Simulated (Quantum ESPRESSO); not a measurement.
K₂LiScCl₆, space group Fm-3m (No. 225):

```yaml
crystal:
  lattice:
    - [0.00000, 5.06300, 5.06300]
    - [5.06300, 0.00000, 5.06300]
    - [5.06300, 5.06300, 0.00000]
  atoms:
    - { symbol: K, position: [0.75000, 0.75000, 0.75000] }
    - { symbol: K, position: [0.25000, 0.25000, 0.25000] }
    - { symbol: Li, position: [0.50000, 0.50000, 0.50000] }
    - { symbol: Sc, position: [0.00000, 0.00000, 0.00000] }
    - { symbol: Cl, position: [0.74978, 0.25022, 0.25022] }
    - { symbol: Cl, position: [0.25022, 0.74978, 0.74978] }
    - { symbol: Cl, position: [0.25022, 0.74978, 0.25022] }
    - { symbol: Cl, position: [0.74978, 0.25022, 0.74978] }
    - { symbol: Cl, position: [0.25022, 0.25022, 0.74978] }
    - { symbol: Cl, position: [0.74978, 0.74978, 0.25022] }
```
The cell was made here from a computed Materials Project entry: Cl5 and its equivalents moved by 0.04 Å along (1.00, 0.00, 0.00), space group kept. The parent is K2LiScCl6 in Fm-3m; whether this form has been observed was not checked. Stability against distortions was not tested. The run has no spin polarisation.

```csv
site,Wyckoff letter,site symmetry
K,c,-43m
Li,b,m-3m
Sc,a,m-3m
Cl,e,4mm
```

Cores are frozen. Against all-electron runs on small test molecules, this scheme's |Vzz| missed by −3 to −9 % on Cl.

Where does symmetry force the field gradient to vanish or to be axial, and what does a PBE PAW density (pw.x of a modified build of Quantum ESPRESSO, JTH datasets) with the all-electron reconstruction of Petrilli and co-workers give?


```csv
site,by symmetry,Vzz (a.u.),η_Q
K,vanishes (cubic site),0,–
Li,vanishes (cubic site),0,–
Sc,vanishes (cubic site),0,–
Cl,"axial, η = 0 (an axis of order 3 or more)",0.662,0.00
```
